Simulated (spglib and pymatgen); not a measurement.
```cif
data_Eu4F12
_chemical_formula_sum 'Eu4 F12'
_space_group_name_H-M_alt 'Pnma'
_space_group_IT_number 62
_space_group_name_Hall '-P 2ac 2n'
_cell_length_a 6.71786
_cell_length_b 6.97825
_cell_length_c 4.31982
_cell_angle_alpha 90.000
_cell_angle_beta 90.000
_cell_angle_gamma 90.000
loop_
_atom_site_label
_atom_site_type_symbol
_atom_site_symmetry_multiplicity
_atom_site_Wyckoff_symbol
_atom_site_fract_x
_atom_site_fract_y
_atom_site_fract_z
_atom_site_occupancy
Eu1 Eu 4 c 0.36144 0.25000 0.05212 1
F1 F 8 d 0.16467 0.06666 0.41123 1
F2 F 4 c 0.01541 0.25000 0.93620 1
```

### Question
How many optical modes are there at Γ, of which symmetry, and which show in IR and Raman spectra?

### Answer
Point group mmm, 16 atoms in the primitive cell, 48 modes. Γ = 7Ag + 5B1g + 7B2g + 5B3g + 5Au + 7B1u + 5B2u + 7B3u. Acoustic: B1u + B2u + B3u. IR active: 6B1u + 4B2u + 6B3u. Raman active: 7Ag + 5B1g + 7B2g + 5B3g. Silent: 5Au. (Labels as in phonopy's character tables, standard setting.)

Coordinates from mp-19908 of the Materials Project (computed, not measured). By spglib and pymatgen, symprec 0.01 Å.
